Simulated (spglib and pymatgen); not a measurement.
```cif
data_Ge4Hg16S24
_chemical_formula_sum 'Ge4 Hg16 S24'
_space_group_name_H-M_alt 'Cc'
_space_group_IT_number 9
_space_group_name_Hall 'C -2yc'
_cell_length_a 12.60878
_cell_length_b 7.39208
_cell_length_c 12.72657
_cell_angle_alpha 90.000
_cell_angle_beta 109.888
_cell_angle_gamma 90.000
loop_
_space_group_symop_operation_xyz
  'x, y, z'
  'x, -y, z+1/2'
  'x+1/2, y+1/2, z'
  'x+1/2, -y+1/2, z+1/2'
loop_
_atom_site_label
_atom_site_type_symbol
_atom_site_symmetry_multiplicity
_atom_site_Wyckoff_symbol
_atom_site_fract_x
_atom_site_fract_y
_atom_site_fract_z
_atom_site_occupancy
Ge1 Ge 4 a 0.05220 0.22870 0.25870 1
Hg1 Hg 4 a 0.32680 0.09410 0.50970 1
Hg2 Hg 4 a 0.49450 0.44510 0.00310 1
Hg3 Hg 4 a 0.30480 0.37670 0.19280 1
Hg4 Hg 4 a 0.12210 0.69830 0.34490 1
S1 S 4 a 0.12860 0.01140 0.70820 1
S2 S 4 a 0.36520 0.73260 0.19840 1
S3 S 4 a 0.31180 0.25040 0.00610 1
S4 S 4 a 0.10120 0.47540 0.18200 1
S5 S 4 a 0.12420 0.27150 0.44260 1
S6 S 4 a 0.43360 0.26720 0.38640 1
```

**Question.** List the strongest reflections for Cu Kα radiation (λ = 1.54184 Å).

**Answer.** Simulated powder pattern, Cu Kα, λ = 1.54184 Å (kinematic, ideal powder, no thermal factors, no anomalous dispersion; the 30 strongest lines at most, above 1 %, up to 2θ = 90°):

```csv
2θ (°),I/Imax (%),hkl
14.12,23,(110)
17.10,18,(-2 0 2)+(111)
18.56,27,(-1 1 2)
22.30,53,(112)
24.19,40,(-1 1 3)
24.36,45,(-3 1 1)
24.47,58,(202)
25.22,76,(021)
25.42,100,(-3 1 2)
25.56,25,(310)
28.08,18,(-2 2 1)
28.38,38,(022)
28.48,33,(-2 0 4)
28.60,41,(113)
28.70,27,(-4 0 2)
29.68,39,(-2 2 2)
29.86,19,(004)
30.15,29,(400)
30.71,37,(-1 1 4)
30.74,28,(221)
33.00,19,(-2 2 3)
33.41,31,(312)
38.58,16,(131)
38.95,18,(420)+(-5 1 3)
45.13,25,(025)
45.19,28,(-3 3 3)
45.47,23,(006)
45.49,17,(314)
46.83,18,(-4 2 5)
52.98,23,(333)
```

Coordinates from mp-1190220 of the Materials Project (computed, not measured). Worked out with spglib and pymatgen to 0.01 Å.
